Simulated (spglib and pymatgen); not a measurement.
**BaSrTbSbO6: one structure**

Space group F-43m (No. 216); a = b = c = 8.4793 Å, α = β = γ = 90.00°

| atom | site | symmetry | x | y | z |
|---|---|---|---|---|---|
| Ba | 4c | -43m | 0.2500 | 0.2500 | 0.2500 |
| Sr | 4d | -43m | 0.7500 | 0.7500 | 0.7500 |
| Tb | 4b | -43m | 0.5000 | 0.5000 | 0.5000 |
| Sb | 4a | -43m | 0.0000 | 0.0000 | 0.0000 |
| O | 24f | 2.mm | 0.0000 | 0.0000 | 0.2366 |

Question: Which lines does a powder of this crystal give with Cu Kα radiation (λ = 1.54184 Å)?

Answer: Simulated powder pattern, Cu Kα, λ = 1.54184 Å (kinematic, ideal powder, no thermal factors, no anomalous dispersion; the 30 strongest lines at most, above 1 %, up to 2θ = 90°):

| 2θ (°) | I/Imax (%) | hkl |
|---|---|---|
| 18.12 | 2.6 | (111) |
| 20.95 | 5.0 | (200) |
| 29.80 | 100 | (220) |
| 35.10 | 2.1 | (311) |
| 42.65 | 30 | (400) |
| 46.69 | 1.2 | (331) |
| 47.98 | 2.0 | (420) |
| 52.90 | 41 | (422) |
| 61.90 | 19 | (440) |
| 70.20 | 18 | (620) |
| 78.09 | 6.2 | (444) |
| 85.74 | 22 | (642) |

Coordinates from mp-1520471 of the Materials Project (computed, not measured). Worked out with spglib and pymatgen to 0.01 Å.
